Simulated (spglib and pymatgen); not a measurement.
## Nd(NiAs)$_{2}$ in I4/mmm

Space group I4/mmm (No. 139); a = 4.067 Å, b = 4.067 Å, c = 9.865 Å, α = 90.00°, β = 90.00°, γ = 90.00°

```csv
atom,site,symmetry,x,y,z
Nd,2a,4/mmm,0.0000,0.0000,0.0000
Ni,4d,-4m2,0.0000,0.5000,0.2500
As,4e,4mm,0.0000,0.0000,0.3646
```

Q: How many optical modes are there at Γ, of which symmetry, and which show in IR and Raman spectra?

A: Point group 4/mmm, 5 atoms in the primitive cell, 15 modes. Γ = A1g + B1g + 2Eg + 3A2u + 3Eu. Acoustic: A2u + Eu. IR active: 2A2u + 2Eu. Raman active: A1g + B1g + 2Eg. Silent: none. (Labels as in phonopy's character tables, standard setting.)

Coordinates from mp-567723 of the Materials Project (computed, not measured). Worked out with spglib and pymatgen to 0.01 Å.
